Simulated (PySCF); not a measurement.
Gas-phase reaction: BF3 + 2 O ⇌ BF + 2 FO

Method: PySCF energies plus ideal-gas RRHO corrections (1 bar). The comparison is the NASA 1993 polynomial table, which mixes measured and estimated data. † marks an energy on the PBE0/def2-TZVP geometry and frequencies; other levels use their own. 6-31G* has spherical d functions here. Open shells (unrestricted): O (multiplicity 3, electronic degeneracy 9), FO (multiplicity 2, electronic degeneracy 4); the rest are closed-shell singlets. Spin-orbit splitting is ignored; it lowers the true energy and changes the entropy of O, FO. B3LYP is the form with VWN-RPA correlation. The harmonic model lacks anharmonicity and excited electronic states, which grow with temperature; levels with a mode under 35 cm⁻¹ are left out. The table's entry may be an old estimate for BF, FO (not checked at source).

log10 K (1 bar standard state):

```tsv
T (K)	table	B3LYP/6-31G*	B3LYP/def2-TZVP†	M06-2X/def2-TZVP†	PBE/def2-TZVP†	PBE0/def2-QZVP†
500	-74.2	-72.5	-72.1	-78.6	-62.3	-74.2
800	-45.4	-44.3	-44.0	-48.1	-37.9	-45.4
1200	-29.4	-28.7	-28.5	-31.3	-24.5	-29.4
1600	-21.4	-20.9	-20.9	-22.9	-17.8	-21.5
2500	-12.9	-12.7	-12.6	-13.9	-10.7	-13.0
```
Ten kJ in ΔG° is worth 1.04 decades in K at 500 K and 0.21 at 2500 K.
